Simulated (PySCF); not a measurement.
Gas-phase reaction: 2 Si2H5 + Si ⇌ 5 SiH2

Energies from PySCF, thermal terms from the rigid-rotor harmonic-oscillator model, ideal gas at 1 bar. † marks an energy on the PBE0/def2-TZVP geometry and frequencies; other levels use their own. MP2 freezes the core. 6-31G* has spherical d functions here. Open shells (unrestricted): Si2H5 (multiplicity 2), Si (multiplicity 3, electronic degeneracy 9); the rest are closed-shell singlets. Spin-orbit splitting is ignored; it lowers the true energy and changes the entropy of Si. Si2H5: computed as isolated molecules; such fragments, hydroxides, amides, oligomers or adducts are transient or little studied in the gas. MP2 isn't extrapolated to the basis-set limit; its ΔH°(298 K) is 494.8 kJ in def2-SVP and 491.4 kJ in def2-TZVPP. The harmonic model lacks anharmonicity and excited electronic states, which grow with temperature; levels with a mode under 35 cm⁻¹ are left out. Internal rotation in Si2H5 is treated as a harmonic vibration of one conformer, which makes the entropy rough.

```tsv
level	ΔE electronic, kJ	ΔH°(298 K), kJ	ΔS°(298 K), J/K	ΔG°(2000 K), kJ
BLYP/def2-TZVP†	422	381	285	-136
HF/6-31G*	561	517	290	-18
MP2/def2-SVP†	536	495	285	-23
MP2/def2-TZVPP†	532	491	285	-26
PBE0/def2-QZVP†	553	512	285	-5
PBE0/def2-TZVP	553	512	285	-5
LDA/def2-TZVP†	560	519	285	1
ωB97X-V/def2-TZVP†	504	463	285	-54
```
ΔH° is lowest at BLYP/def2-TZVP† and highest at LDA/def2-TZVP†. No reference value is set beside these.
